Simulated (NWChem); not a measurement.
Isomers of C2H3BFNO, each optimised at PBE0/def2-SVP with NWChem, gas phase unless a solvent is named. Flexible species stand in one conformer each, which need not be the lowest. 

A: O(C#N)B(F)C
B: FB1CN=CO1
C: N#CCB(O)F

Rank them by dipole (D), PBE0/def2-SVP, lowest first.

B (0.24), C (1.72), A (4.51)
